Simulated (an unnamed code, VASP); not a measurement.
# GaCuAsCl in two plane-wave programs, part 2 of 3

One calculation is typed for both programs; each brings its own data sets. How far apart do they land? Of the first pair: The structure shown is the start of the unnamed-code relaxation below; VASP solves that cell, so the two are compared at the walk's first step.

VASP 6.6.1 and the unnamed code.

So far: Set-up; the unnamed code: relaxation, PBE.

**3. VASP: single point, PBE, start cell, pair 1**

Level of this step: PBE, zero-moment start; plane waves and PAW (Ga_d, As, Cu, Cl) (VASP).

The same cell, functional, mesh and smearing now go to VASP, with its own data sets.

Lines of VASP's logs that name or quote its potential files are left out.

Input file INCAR:

```
SYSTEM = GaCuAsCl
PREC = Accurate
ENCUT = 520
EDIFF = 1E-06
NELM = 200
ISMEAR = -1
SIGMA = 0.02
LREAL = .FALSE.
ALGO = Normal
GGA = PE
NBANDS = 97
ISPIN = 2
MAGMOM = -0 -0 0 -0 -0 -0 0 0 0 0 -0 -0 0 -0 -0 -0
LASPH = .TRUE.
LMAXMIX = 4
LORBIT = 11
LWAVE = .FALSE.
LCHARG = .FALSE.
ISIF = 2
GGA_COMPAT = .FALSE.
KPAR = 4
```

Input file POSCAR:

```
GaCuAsCl
1.0
    3.8897940000      0.0000000000      0.0000000000
    0.0000000000      3.8897940000      0.0000000000
    0.0000000000      0.0000000000     22.6453400000
Ga As Cu Cl
4 4 4 4
Direct
    0.0000000000      0.0000000000      0.0000000000
    0.5000000000      0.5000000000      0.1285401323
    0.0000000000      0.0000000000      0.2570802646
    0.5000000000      0.5000000000      0.3856203970
    0.5000000000      0.0000000000      0.0642700882
    0.0000000000      0.5000000000      0.1928102206
    0.5000000000      0.0000000000      0.3213503529
    0.0000000000      0.5000000000      0.4498904410
    0.0000000000      0.0000000000      0.5141605293
    0.5000000000      0.5000000000      0.6356203970
    0.0000000000      0.0000000000      0.7570802646
    0.5000000000      0.5000000000      0.8785401323
    0.5000000000      0.0000000000      0.5748904631
    0.0000000000      0.5000000000      0.6963503308
    0.5000000000      0.0000000000      0.8178101985
    0.0000000000      0.5000000000      0.9392700662
```

Input file KPOINTS:

```
Automatic mesh
0
Gamma
6 6 1
0 0 0
```

PAW data sets: Ga_d, As, Cu and Cl (PBE family, release 64).

Launch:

```
mpirun -np 4 vasp_std
```

Numbers of over 12 decimals in the logs are rounded to 6 here.

What it wrote:

```text
[banner, memory and clock lines left out]
running    4 mpi-ranks, on    1 nodes
 distrk:  each k-point on    1 cores,    4 groups
 distr:  one band on    1 cores,    1 groups

 POSCAR found type information on POSCAR GaAsCuCl
 POSCAR found :  4 types and      16 ions
 LDA part: xc-table for (Slater+PW92), standard interpolation
 POSCAR, INCAR and KPOINTS ok, starting setup
 FFT: planning ... GRIDC
 FFT: planning ... GRID_SOFT
 FFT: planning ... GRID
 WAVECAR not read
 entering main loop
       N       E                     dE             d eps       ncg     rms          rms(c)
DAV:   1     0.165173578046E+04    0.16517E+04   -0.57926E+04  6978   0.201E+03
DAV:   2     0.340144013545E+03   -0.13116E+04   -0.12192E+04  6208   0.595E+02
DAV:   3    -0.115198830886E+02   -0.35166E+03   -0.32797E+03  6994   0.234E+02
DAV:   4    -0.578396524350E+02   -0.46320E+02   -0.45045E+02  9187   0.839E+01
DAV:   5    -0.595628965837E+02   -0.17232E+01   -0.17023E+01  9352   0.189E+01    0.157E+01
DAV:   6    -0.581257983676E+02    0.14371E+01   -0.23433E+01  9240   0.623E+01    0.169E+01
DAV:   7    -0.567509324883E+02    0.13749E+01   -0.64956E+00  8678   0.302E+01    0.675E+00
DAV:   8    -0.601487861231E+02   -0.33979E+01   -0.26778E+00  8952   0.425E+01    0.306E+01
DAV:   9    -0.568356129573E+02    0.33132E+01   -0.15406E+01  8480   0.242E+01    0.777E+00
DAV:  10    -0.565493764224E+02    0.28624E+00   -0.84642E-01  9256   0.111E+01    0.485E+00
DAV:  11    -0.565619890729E+02   -0.12613E-01   -0.30010E-01  9779   0.485E+00    0.289E+00
DAV:  12    -0.565090448548E+02    0.52944E-01   -0.11795E-01  9184   0.363E+00    0.178E+00
DAV:  13    -0.564975489382E+02    0.11496E-01   -0.40446E-02  9208   0.204E+00    0.720E-01
DAV:  14    -0.564920685798E+02    0.54804E-02   -0.10094E-02  8848   0.126E+00    0.491E-01
DAV:  15    -0.564890324264E+02    0.30362E-02   -0.38954E-03  9967   0.753E-01    0.383E-01
DAV:  16    -0.564882245814E+02    0.80785E-03   -0.22085E-03  9160   0.461E-01    0.173E-01
DAV:  17    -0.564884425920E+02   -0.21801E-03   -0.87526E-04  9598   0.626E-01    0.323E-01
DAV:  18    -0.564881886063E+02    0.25399E-03   -0.81577E-04  8688   0.243E-01    0.136E-01
DAV:  19    -0.564881978401E+02   -0.92338E-05   -0.21963E-04  8128   0.786E-02    0.898E-02
DAV:  20    -0.564881566333E+02    0.41207E-04   -0.41839E-05  9104   0.126E-01    0.735E-02
DAV:  21    -0.564881506683E+02    0.59649E-05   -0.12299E-04  8919   0.159E-01    0.179E-02
DAV:  22    -0.564881517932E+02   -0.11249E-05   -0.43820E-05  8648   0.449E-02    0.163E-02
DAV:  23    -0.564881489223E+02    0.28709E-05   -0.27351E-06  7310   0.285E-02    0.502E-03
DAV:  24    -0.564881484246E+02    0.49774E-06   -0.38470E-06  7552   0.195E-02
   1 F= -.56488148E+02 E0= -.56484484E+02  d E =-.732893E-02  mag=     0.0000
```

Parts of OUTCAR (step 3):

```text
ion  position               nearest neighbor table
   1  0.000  0.000  0.000-  16 2.38  16 2.38   5 2.43   5 2.43
   2  0.500  0.500  0.129-   5 2.43   5 2.43   6 2.43   6 2.43
   3  0.000  0.000  0.257-   6 2.43   6 2.43   7 2.43   7 2.43
   4  0.500  0.500  0.386-   8 2.43   8 2.43   7 2.43   7 2.43
   5  0.500  0.000  0.064-   2 2.43   2 2.43   1 2.43   1 2.43
   6  0.000  0.500  0.193-   3 2.43   3 2.43   2 2.43   2 2.43
   7  0.500  0.000  0.321-   4 2.43   4 2.43   3 2.43   3 2.43
   8  0.000  0.500  0.450-   4 2.43   4 2.43   9 2.43   9 2.43
   9  0.000  0.000  0.514-  13 2.38  13 2.38   8 2.43   8 2.43
  10  0.500  0.500  0.636-  14 2.38  14 2.38  13 2.38  13 2.38
  11  0.000  0.000  0.757-  14 2.38  14 2.38  15 2.38  15 2.38
  12  0.500  0.500  0.879-  15 2.38  15 2.38  16 2.38  16 2.38
  13  0.500  0.000  0.575-   9 2.38   9 2.38  10 2.38  10 2.38
  14  0.000  0.500  0.696-  11 2.38  11 2.38  10 2.38  10 2.38
  15  0.500  0.000  0.818-  12 2.38  12 2.38  11 2.38  11 2.38
  16  0.000  0.500  0.939-   1 2.38   1 2.38  12 2.38  12 2.38

  LATTYP: Found a simple tetragonal cell.
 ALAT       =     3.8897940000
 C/A-ratio  =     5.8217324619

 Subroutine GETGRP returns: Found  4 space group operations
 (whereof  4 operations were pure point group operations)

The static configuration has the point symmetry C_2v.

 Found     16 irreducible k-points:

   k-points           NKPTS =     16   k-points in BZ     NKDIM =     16   number of bands    NBANDS=     97

   dimension x,y,z NGX =    30 NGY =   30 NGZ =  168
   dimension x,y,z NGXF=    60 NGYF=   60 NGZF=  336

   ENCUT  =  520.0 eV  38.22 Ry    6.18 a.u.   7.23  7.23 42.11*2*pi/ulx,y,z

   NELECT =     144.0000    total number of electrons

 k-points in reciprocal lattice and weights: Automatic mesh
   0.00000000  0.00000000  0.00000000       0.028
   0.16666667  0.00000000  0.00000000       0.056
   0.00000000  0.16666667  0.00000000       0.056
   0.33333333  0.00000000  0.00000000       0.056
   0.00000000  0.33333333  0.00000000       0.056
   0.50000000  0.00000000  0.00000000       0.028
   0.00000000  0.50000000  0.00000000       0.028
   0.16666667  0.16666667  0.00000000       0.111
   0.33333333  0.16666667  0.00000000       0.111
[...]
-0.33333333  0.50000000  0.00000000       0.056
   0.50000000  0.50000000  0.00000000       0.028

 average (electrostatic) potential at core
       1 -67.2369       2 -66.7063       3 -66.1761       4 -65.6346       5 -50.8958
       6 -50.3502       7 -49.9186       8 -49.5930       9 -66.1908      10 -65.8548
      11 -66.3063      12 -67.0337      13 -92.6617      14 -93.1706      15 -93.7001
      16 -94.5159

 E-fermi :   4.5214

 spin component 1
 k-point     1 :       0.0000    0.0000    0.0000
  band No.  band energies     occupation
    ...
     68       3.5948      1.00000
     69       3.5951      1.00000
     70       3.7214      1.00000
     71       3.9243      1.00000
     72       4.3737      0.99938
     73       4.9272      0.00000
     74       5.2820      0.00000
     75       5.3564      0.00000
     76       5.6362      0.00000
     77       5.7878      0.00000
    ...

 k-point     2 :       0.1667    0.0000    0.0000
  band No.  band energies     occupation
    ...
     68       3.4848      1.00000
     69       3.5636      1.00000
     70       3.5944      1.00000
     71       3.9425      1.00000
     72       4.0779      1.00000
     73       5.1828      0.00000
     74       5.4053      0.00000
     75       5.7378      0.00000
     76       6.2245      0.00000
     77       6.3340      0.00000
    ...

 k-point     3 :       0.0000    0.1667    0.0000
  band No.  band energies     occupation
    ...
     68       3.3556      1.00000
     69       3.5866      1.00000
     70       3.8464      1.00000
     71       4.1996      1.00000
     72       4.3603      0.99968
     73       4.6012      0.01808
     74       5.1272      0.00000
     75       5.6244      0.00000
     76       5.8551      0.00000
     77       6.4775      0.00000
    ...

 k-point     4 :       0.3333    0.0000    0.0000
  band No.  band energies     occupation
    ...
     68       3.3216      1.00000
     69       3.5144      1.00000
     70       3.5739      1.00000
     71       3.6709      1.00000
     72       3.8835      1.00000
     73       5.4830      0.00000
     74       5.6236      0.00000
     75       5.9237      0.00000
     76       6.0650      0.00000
     77       6.6049      0.00000
    ...

 k-point     5 :       0.0000    0.3333    0.0000
  band No.  band energies     occupation
    ...
     68       3.3847      1.00000
     69       3.5019      1.00000
     70       3.5290      1.00000
     71       3.7132      1.00000
     72       4.2740      1.00000
     73       4.8506      0.00000
     74       5.0704      0.00000
     75       5.8699      0.00000
     76       6.3297      0.00000
     77       6.5570      0.00000
    ...

 k-point     6 :       0.5000    0.0000    0.0000
  band No.  band energies     occupation
    ...
     68       3.2829      1.00000
     69       3.4390      1.00000
     70       3.4866      1.00000
     71       3.5184      1.00000
     72       3.8175      1.00000
     73       5.4299      0.00000
     74       5.5082      0.00000
     75       6.1698      0.00000
     76       6.2550      0.00000
     77       6.6647      0.00000
    ...

  Total        7.1766819      8.3412510      3.8256618      0.0000000      0.0000000      0.0000000
  in kB       33.5584758     39.0040517     17.8889605      0.0000000      0.0000000      0.0000000
  external PRESSURE =      30.1504960 kB  Pullay stress =       0.0000000 kB

  energy-cutoff  :      520.00
  volume of cell :      342.64
      direct lattice vectors                 reciprocal lattice vectors
     3.889794000  0.000000000  0.000000000     0.257083023  0.000000000  0.000000000
     0.000000000  3.889794000  0.000000000     0.000000000  0.257083023  0.000000000
     0.000000000  0.000000000 22.645340000     0.000000000  0.000000000  0.044159196

 POSITION                                       TOTAL-FORCE (eV/Angst)
 -----------------------------------------------------------------------------------
      0.00000      0.00000      0.00000         0.000000      0.000000      0.646268
      1.94490      1.94490      2.91083         0.000000      0.000000      0.451690
      0.00000      0.00000      5.82167         0.000000      0.000000      0.360982
      1.94490      1.94490      8.73251         0.000000      0.000000      0.439500
      1.94490      0.00000      1.45542         0.000000      0.000000     -0.262649
      0.00000      1.94490      4.36625         0.000000      0.000000     -0.276636
      1.94490      0.00000      7.27709         0.000000      0.000000     -0.353947
      0.00000      1.94490     10.18792         0.000000      0.000000      0.344320
      0.00000      0.00000     11.64334         0.000000      0.000000     -0.729494
      1.94490      1.94490     14.39384         0.000000      0.000000     -0.234150
      0.00000      0.00000     17.14434         0.000000      0.000000     -0.203426
      1.94490      1.94490     19.89484         0.000000      0.000000     -0.254525
      1.94490      0.00000     13.01859         0.000000      0.000000      0.700687
      0.00000      1.94490     15.76909         0.000000      0.000000      0.208217
      1.94490      0.00000     18.51959         0.000000      0.000000      0.160940
      0.00000      1.94490     21.27009         0.000000      0.000000     -0.997779
 -----------------------------------------------------------------------------------
    total drift:                                0.000000      0.000000     -0.000595

  FREE ENERGIE OF THE ION-ELECTRON SYSTEM (eV)
  ---------------------------------------------------
  free  energy   TOTEN  =       -56.4881484246 eV

  energy  without entropy=      -56.4808194976  energy(sigma->0) =      -56.48448396

 total charge
# of ion       s       p       d       tot
------------------------------------------
    1        0.989   0.664  10.003  11.656
    2        0.895   0.811  10.001  11.706
    3        0.888   0.822   9.998  11.709
    4        0.888   0.827   9.997  11.712
    5        1.217   1.608   0.035   2.859
    6        1.214   1.609   0.034   2.857
    7        1.214   1.602   0.034   2.850
    8        1.221   1.521   0.036   2.778
    9        0.375   0.274   9.253   9.901
   10        0.263   0.227   9.384   9.874
   11        0.262   0.227   9.389   9.878
   12        0.268   0.225   9.378   9.871
   13        1.592   3.494   0.000   5.086
   14        1.589   3.490   0.000   5.079
   15        1.590   3.488   0.000   5.079
   16        1.626   3.474   0.000   5.099
--------------------------------------------------
tot         16.090  24.364  77.542 117.995

 magnetization (x)
# of ion       s       p       d       tot
------------------------------------------
    1        0.000   0.000   0.000   0.000
    2        0.000   0.000   0.000   0.000
    3        0.000   0.000   0.000   0.000
    4       -0.000  -0.000   0.000  -0.000
    5        0.000   0.000   0.000   0.000
    6        0.000   0.000   0.000   0.000
    7        0.000   0.000   0.000   0.000
    8        0.000   0.000   0.000   0.000
    9        0.000   0.000   0.000   0.000
   10       -0.000  -0.000   0.000   0.000
   11       -0.000  -0.000   0.000   0.000
   12        0.000   0.000  -0.000  -0.000
   13        0.000   0.000   0.000   0.000
   14       -0.000   0.000   0.000   0.000
   15       -0.000  -0.000   0.000  -0.000
   16        0.000  -0.000   0.000  -0.000
--------------------------------------------------
tot          0.000   0.000   0.000   0.000

[... 2 further parts left out ...]
```

This run allows spin, but its moments start at zero, where symmetry between the spins tends to hold them, although Cu can carry a moment.

**4. Side by side**

Known differences besides the potentials themselves: the data sets hold 216 valence electrons in the unnamed code (on its default PAW (the set named soft_2) files) and 144 in VASP; the cutoff is 420 eV in the unnamed code and 520 eV in VASP. Total energies have different zeros and are not compared.

Forces on 8 of the 16 atoms, those with the largest forces and the largest differences (eV/Å; atoms numbered as in POSCAR):

```tsv
atom	unnamed code x, y, z	VASP x, y, z
Ga1	0.000, 0.000, 0.651	0.000, 0.000, 0.646
Ga2	0.000, 0.000, 0.453	0.000, 0.000, 0.452
Ga3	0.000, 0.000, 0.364	0.000, 0.000, 0.361
Ga4	0.000, 0.000, 0.436	0.000, 0.000, 0.440
As8	0.000, 0.000, 0.355	0.000, 0.000, 0.344
Cu9	0.000, 0.000, -0.740	0.000, 0.000, -0.729
Cl13	0.000, 0.000, 0.693	0.000, 0.000, 0.701
Cl16	0.000, 0.000, -0.994	0.000, 0.000, -0.998
```

The forces differ by 2.9 meV/Å r.m.s., which is 1.1 % of the r.m.s. force of 0.273 eV/Å (both taken over all components). Moments aren't recorded for both runs of this pair, so they may hold unlike magnetic states.

**5. The unnamed code: relaxation, PBE**

This run makes the geometry at which the two programs are then compared. The cell compared in this pair holds 352.03 Å³, against 342.64 Å³ for the pair before.

The structure compared here is the end of the unnamed-code relaxation.

This is the run of step 2 again, met here at its other cell.

(Part 2 of 3 ends here.)

[Lines on the potential files, build, host, timing and source positions are cut from VASP's logs without a mark.]

[Logs are printed without paths, hosts, clocks, repeated set-up lines and the standing remarks that a program may print on its own settings, such as how far it seeks lower states.]

[Hosts, paths, dates, database ids (printed as entryN), source tags and the programs' standing remarks are cut or masked in the printed files.]

[VASP runs that did not converge can be left out without a line of their own.]
